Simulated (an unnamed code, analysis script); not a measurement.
# CrAgO2: energy against the total moment, part 2 of 2

Is CrAgO2 magnetic, nearly magnetic or plainly paramagnetic? E(M) and M(B) tell.

unnamed code; PBE with U = 1.75 eV on Cr d, PAW (JTH files).

So far. Step 2 (Two spin channels first): The run ends ferromagnetic, with a net moment of 3 μB a cell. With one Cr atom carrying the moment, parallel order of its images is forced by the cell, not found. Step 3 (The non-magnetic reference): The free collinear run lies 2317 meV below it.

In doubt: warnings of the run leave room for a lower electronic state, so energies may not be the lowest and differences between runs may mislead.

## Step 4: Total moment fixed at 0.433 μB

Level of this step: unnamed-code DFT, collinear, total moment fixed by two Fermi levels; PBE+U, PAW JTH (unnamed code).

Two Fermi levels, one a spin, hold the total moment exactly, which reaches states that a free run would leave.

input.yaml

```yaml
crystal:
  lattice:
    - [1.4925, 0.8616952768, 6.17]
    - [-1.4925, 0.8616952768, 6.17]
    - [0.0, -1.7233905535, 6.17]
  atoms:
    - { symbol: Cr, position: [0.5, 0.5, 0.5], spin: 0.433 }
    - { symbol: Ag, position: [0.0, 0.0, 0.0] }
    - { symbol: O, position: [0.1119, 0.1119, 0.1119] }
    - { symbol: O, position: [0.8881, 0.8881, 0.8881] }
magnetization:
  spin_polarized: true
  initial_magnetization: 0.433
  spin_locking: { lock_magnetization: hard }
kpoints:
  mp_grid: { grid: [5, 5, 5] }
hamiltonian:
  xc: pbe
  pseudopotentials: { kind: paw, source: jth }
  hubbard: { sites: [{ species: Cr, l: d, u_eff: 1.75 }] }
scf:
  occupations: { method: fermi_dirac, width: 0.05 }
  max_iter: 120
  convergence: { dr2_threshold: 1.0e-08 }
basis:
  ecutwfc: 1380.0
```

On the command line:

```bash
$ dft run input.yaml --threads 1 --pin off --max-ram 2048MiB --backend cpu --events-out ev --progress --plain --runs-dir out
```

Numbers of over 12 decimals in the logs are rounded to 6 here.

What it wrote:

```text
Warning: <dir> the checks of this Cr dataset prove no rule for summing its radial tables, as where they were carried onto another mesh than they were made on, and Gregory's rule is taken, under which a leading mesh point left out moves its sums only by what lay on the interval it spanned. That does not make them correct, and they differ from Quantum ESPRESSO's on this file; a re-export a fraction of a mesh step off can move them. hamiltonian.pseudopotentials.radial_quadrature: simpson_from_first_knot sums it by `pw.x`'s rule; on a PAW file no value gives `pw.x`'s numbers. What more to know: hamiltonian.pseudopotentials.radial_quadrature, in the input reference
Warning: <dir> the checks of this Ag dataset prove no rule for summing its radial tables, as where they were carried onto another mesh than they were made on, and Gregory's rule is taken, under which a leading mesh point left out moves its sums only by what lay on the interval it spanned. That does not make them correct, and they differ from Quantum ESPRESSO's on this file; a re-export a fraction of a mesh step off can move them. hamiltonian.pseudopotentials.radial_quadrature: simpson_from_first_knot sums it by `pw.x`'s rule; on a PAW file no value gives `pw.x`'s numbers. What more to know: hamiltonian.pseudopotentials.radial_quadrature, in the input reference
Warning: <dir> the checks of this O dataset prove no rule for summing its radial tables, as where they were carried onto another mesh than they were made on, and Gregory's rule is taken, under which a leading mesh point left out moves its sums only by what lay on the interval it spanned. That does not make them correct, and they differ from Quantum ESPRESSO's on this file; a re-export a fraction of a mesh step off can move them. hamiltonian.pseudopotentials.radial_quadrature: simpson_from_first_knot sums it by `pw.x`'s rule; on a PAW file no value gives `pw.x`'s numbers. What more to know: hamiltonian.pseudopotentials.radial_quadrature, in the input reference
basis.fft_grid_basis auto: the FFT boxes are laid along the combinations [[1, 0, -1], [0, 1, -1], [0, 0, 1]] of the cell's own vectors, 2.985, 2.985 and 6.406 Å long. The dense box has 40×40×80 points. Along the cell's own vectors, as sized, it would have 80×80×80, 4.00 times as many. Of the 12 symmetry operations that the crystal satisfies within crystal.symmetry.tolerance (time reversal apart; of a slab, those that [...]
Cr: projections on atomic orbitals take those of the free atom [Ne] 3s2 3p6 3d5 4s1, of charge +0.00 (hamiltonian.pseudopotentials.projection_atoms); the dataset's partial waves leave at most 5.1e-8 of an orbital's norm unspanned inside its sphere
[...]
preconditioner: auto → Kerker (q_TF=auto, 2.616 Å⁻¹)  [metal: Δε(μ)=0.055 eV  Ē_g=9.104 eV  σ=0.050 eV  W_gap=0.26  n_scr=16 (ndim 8)  ℏωp=29.0 eV  f_vac=0.000  D(μ)=2.57/eV (n_scr^D=30)]
spin=Collinear: Kerker preconditioning applied to the charge; magnetization (m = ρ↑ − ρ↓) channel mixes plain (no charge-response kernel on spin).
SCF iter   2: F=—  HF=-9343.923957 eV  |F-HF|=—  |Δ(HF+E_count)|=   5.15e-1  Δρ=2.75e-2 (↑2.75e-2 ↓2.57e-2)  dr2=6.40e-1  dr2_m=1.11e-2  M=0.433 μB ∫|m|=0.555 μB  β_m=0.29  ethr=3.10e-3  ⟨swp⟩=3.1  Hψ=2183  notcnv=0
SCF iter   3: F=—  HF=-9343.933986 eV  |F-HF|=—  |Δ(HF+E_count)|=   1.00e-2  Δρ=1.70e-2 (↑1.70e-2 ↓1.65e-2)  dr2=1.83e-1  dr2_m=1.28e-2  M=0.433 μB ∫|m|=0.558 μB  β_m=0.43  ethr=1.73e-3  ⟨swp⟩=1.9  Hψ=1240  notcnv=0
SCF iter   4: F=—  HF=-9344.094782 eV  |F-HF|=—  |Δ(HF+E_count)|=   1.61e-1  Δρ=1.64e-2 (↑1.64e-2 ↓1.19e-2)  dr2=3.75e-2  dr2_m=6.98e-2  M=0.433 μB ∫|m|=0.764 μB  β_m=0.79  ethr=4.94e-4  ⟨swp⟩=2.0  Hψ=988  notcnv=0
SCF iter   5: F=—  HF=-9344.417885 eV  |F-HF|=—  |Δ(HF+E_count)|=   3.23e-1  Δρ=2.06e-2 (↑2.06e-2 ↓1.40e-2)  dr2=2.94e-2  dr2_m=1.25e-1  M=0.433 μB ∫|m|=1.048 μB  β_m=0.90  ethr=1.01e-4  ⟨swp⟩=2.2  Hψ=1828  notcnv=0
SCF iter   6: F=—  HF=-9344.502936 eV  |F-HF|=—  |Δ(HF+E_count)|=   8.51e-2  Δρ=1.93e-2 (↑1.93e-2 ↓1.34e-2)  dr2=3.28e-2  dr2_m=1.09e-1  M=0.433 μB ∫|m|=1.075 μB  β_m=0.12  ethr=7.96e-5  ⟨swp⟩=2.3  Hψ=1395  notcnv=0
SCF iter   7: F=—  HF=-9344.692371 eV  |F-HF|=—  |Δ(HF+E_count)|=   1.89e-1  Δρ=1.68e-2 (↑1.68e-2 ↓9.90e-3)  dr2=4.71e-2  dr2_m=6.09e-2  M=0.433 μB ∫|m|=1.135 μB  β_m=0.06  ethr=7.96e-5  ⟨swp⟩=2.4  Hψ=1772  notcnv=0
SCF iter   8: F=—  HF=-9344.816817 eV  |F-HF|=—  |Δ(HF+E_count)|=   1.24e-1  Δρ=8.97e-3 (↑8.97e-3 ↓8.36e-3)  dr2=4.73e-2  dr2_m=2.42e-2  M=0.433 μB ∫|m|=1.188 μB  β_m=0.99  ethr=7.96e-5  ⟨swp⟩=2.2  Hψ=1846  notcnv=0
SCF iter   9: F=—  HF=-9344.896561 eV  |F-HF|=—  |Δ(HF+E_count)|=   7.97e-2  Δρ=5.69e-3 (↑2.53e-3 ↓5.69e-3)  dr2=4.56e-2  dr2_m=2.76e-3  M=0.433 μB ∫|m|=1.305 μB  β_m=0.97  ethr=7.96e-5  ⟨swp⟩=2.0  Hψ=1916  notcnv=0
SCF iter  10: F=—  HF=-9344.693206 eV  |F-HF|=—  |Δ(HF+E_count)|=   2.03e-1  Δρ=1.53e-2 (↑1.53e-2 ↓1.25e-2)  dr2=9.78e-2  dr2_m=7.43e-2  M=0.433 μB ∫|m|=1.433 μB  β_m=0.99  ethr=7.96e-5  ⟨swp⟩=2.6  Hψ=1906  notcnv=0  recentre
[...]
SCF 1 converged in 19 iterations: F = -9344.893490 eV  dr2 = 6.13e-9
[...]
Symmetry: 4 space group operations
k-points: 39 of 125
[...]
Starting moments: Σ|m| = 0.433 μB on 1 of 4 sites; this step starts from the density that it was given
[...]
spin=Collinear: Kerker preconditioning applied to the charge; magnetization (m = ρ↑ − ρ↓) channel mixes plain (no charge-response kernel on spin).
[...]
SCF 2 converged in 9 iterations: F = -9344.897101 eV  dr2 = 9.97e-10
[...]
spin=Collinear: Kerker preconditioning applied to the charge; magnetization (m = ρ↑ − ρ↓) channel mixes plain (no charge-response kernel on spin).
[...]
SCF 3 converged in 2 iterations: F = -9344.897101 eV  dr2 = 2.30e-10
Symmetry: 2 space group operations
k-points: 63 of 125
[...]
spin=Collinear: Kerker preconditioning applied to the charge; magnetization (m = ρ↑ − ρ↓) channel mixes plain (no charge-response kernel on spin).
```

It took 5.9 min on 1 thread of Arm Neoverse V2, shared host; peak memory 1.5 GiB.

The run was cut off at the time left to it in the session, and no result is taken from it.

## Step 5: Total moment fixed at 0.867 μB

input.yaml, as its differences from that of step 4:

```diff
@@ -6,3 +6,3 @@
   atoms:
-    - { symbol: Cr, position: [0.5, 0.5, 0.5], spin: 0.433 }
+    - { symbol: Cr, position: [0.5, 0.5, 0.5], spin: 0.867 }
     - { symbol: Ag, position: [0.0, 0.0, 0.0] }
@@ -12,3 +12,3 @@
   spin_polarized: true
-  initial_magnetization: 0.433
+  initial_magnetization: 0.867
   spin_locking: { lock_magnetization: hard }
```

What it wrote:

```text
[...]
Crystal: 4 atoms, lattice volume = 47.611 Å³
Basis set: ecut = 1380 eV, 5515 PW (Γ), FFT grids on a1−a3, a2−a3, a3
Bands: 23, of which v1, the nominal top of the filled ones, is band 19 counted from 1 (18 counted from 0)
Symmetry: 12 space group operations
[...]
k-points: 19 of 125
[...]
k-point 0 ↑: bands = [... 15 lower, 9.1398, 9.1398, 10.0128, 10.0128, 12.1432, 14.2082, 15.0161, 15.0161]
  k-point 1 ↑: bands = [... 15 lower, 8.5906, 8.7535, 10.4296, 10.7053, 12.6334, 14.1699, 14.5411, 14.8742]
  k-point 2 ↑: bands = [... 15 lower, 8.9529, 9.9059, 10.6009, 10.7970, 13.4629, 13.9589, 14.5962, 14.8034]
  k-point 18 ↓: bands = [... 15 lower, 8.9660, 9.4833, 11.4666, 13.0817, 13.9032, 13.9222, 15.2082, 15.3887]
Occupation matrices written to <dir>
[key lines of the parts left out:]
SCF converged after 11 iterations
Magnetization: 0.8670 μB (18.9335 up, 18.0665 down)
Free energy (F): -9345.250039 eV
Fermi energy:    12.132446 (↑ 11.384254, ↓ 12.880637) eV
```

Wall time 2.9 min (1 thread); peak memory 1.3 GiB.

The energy is -1297 meV from the state without spin, and the largest site carries 0.761 μB.

## Step 6: Total moment fixed at 1.3 μB

input.yaml, as its differences from that of step 5:

```diff
@@ -6,3 +6,3 @@
   atoms:
-    - { symbol: Cr, position: [0.5, 0.5, 0.5], spin: 0.867 }
+    - { symbol: Cr, position: [0.5, 0.5, 0.5], spin: 1.3 }
     - { symbol: Ag, position: [0.0, 0.0, 0.0] }
@@ -12,3 +12,3 @@
   spin_polarized: true
-  initial_magnetization: 0.867
+  initial_magnetization: 1.3
   spin_locking: { lock_magnetization: hard }
```

What it wrote:

```text
[...]
Crystal: 4 atoms, lattice volume = 47.611 Å³
Basis set: ecut = 1380 eV, 5515 PW (Γ), FFT grids on a1−a3, a2−a3, a3
Bands: 24, of which v1, the nominal top of the filled ones, is band 19 counted from 1 (18 counted from 0)
Symmetry: 12 space group operations
[...]
k-points: 19 of 125
[...]
k-point 1 ↑: bands = [... 15 lower, 8.5834, 8.7201, 10.2704, 10.5535, 12.3585, 13.9322, 14.3505, 14.7181, ... 1 higher]
  k-point 2 ↑: bands = [... 15 lower, 8.9607, 9.8993, 10.4579, 10.6042, 12.9526, 13.9023, 14.4346, 14.6459, ... 1 higher]
  k-point 18 ↓: bands = [... 15 lower, 9.0218, 9.5051, 11.7543, 13.1552, 13.9305, 13.9793, 15.2229, 15.4391, ... 1 higher]
Occupation matrices written to <dir>
[key lines of the parts left out:]
SCF converged after 12 iterations
Magnetization: 1.3000 μB (19.1500 up, 17.8500 down)
Free energy (F): -9345.191711 eV
Fermi energy:    12.081285 (↑ 12.623250, ↓ 11.539321) eV
```

Wall time 3.3 min (1 thread); peak memory 1.3 GiB.

The energy is -1239 meV from the state without spin, and the largest site carries 1.02 μB.

## Step 7: Total moment fixed at 1.733 μB

input.yaml, as its differences from that of step 6:

```diff
@@ -6,3 +6,3 @@
   atoms:
-    - { symbol: Cr, position: [0.5, 0.5, 0.5], spin: 1.3 }
+    - { symbol: Cr, position: [0.5, 0.5, 0.5], spin: 1.733 }
     - { symbol: Ag, position: [0.0, 0.0, 0.0] }
@@ -12,3 +12,3 @@
   spin_polarized: true
-  initial_magnetization: 1.3
+  initial_magnetization: 1.733
   spin_locking: { lock_magnetization: hard }
```

What it wrote:

```text
[...]
SCF 2 converged in 7 iterations: F = -9345.131068 eV  dr2 = 8.23e-10
[...]
spin=Collinear: Kerker preconditioning applied to the charge; magnetization (m = ρ↑ − ρ↓) channel mixes plain (no charge-response kernel on spin).
[...]
SCF 3 converged in 2 iterations: F = -9345.131068 eV  dr2 = 3.48e-10
Symmetry: 2 space group operations
k-points: 63 of 125
[...]
spin=Collinear: Kerker preconditioning applied to the charge; magnetization (m = ρ↑ − ρ↓) channel mixes plain (no charge-response kernel on spin).
[...]
```

Wall time 5.9 min (1 thread); peak memory 1.8 GiB.

The run was cut off at the time left to it in the session, and no result is taken from it.

[Logs and program files are shortened in this print: banners, set-up blocks, solver, clock and traceback lines can be left out without a mark of their own.]

[Logs are printed without paths, hosts, clocks, repeated set-up lines and the standing remarks that a program may print on its own settings, such as how far it seeks lower states.]

[Hosts, paths, dates, database ids (printed as entryN), source tags and the programs' standing remarks are cut or masked in the printed files.]
